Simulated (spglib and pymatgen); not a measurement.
# Nd₅Ge₃C in P6₃/mcm

Space group P6₃/mcm (No. 193); a = 8.849 Å, b = 8.849 Å, c = 6.761 Å, α = 90.00°, β = 90.00°, γ = 120.00°

```
atom  site  symmetry       x       y       z
----  ----  --------  ------  ------  ------
Nd      4d       3.2  0.3333  0.6667  0.0000
Nd      6g       m2m  0.2223  0.2223  0.2500
Ge      6g       m2m  0.5910  0.5910  0.2500
C       2b      -3.m  0.0000  0.0000  0.0000
```

Problem. Decompose the zone-centre vibrations into irreducible representations and say which are IR or Raman active.

Solution. Point group 6/mmm, 18 atoms in the primitive cell, 54 modes. Γ = 2A1g + 3A2g + B1g + 2B2g + 3E1g + 5E2g + 4A2u + 4B1u + 2B2u + 6E1u + 4E2u. Acoustic: A2u + E1u. IR active: 3A2u + 5E1u. Raman active: 2A1g + 3E1g + 5E2g. Silent: 3A2g + B1g + 2B2g + 4B1u + 2B2u + 4E2u. (Labels as in phonopy's character tables, standard setting.)

Structure: Materials Project mp-1188470, relaxed with DFT. Analysis: spglib and pymatgen, 0.01 Å.
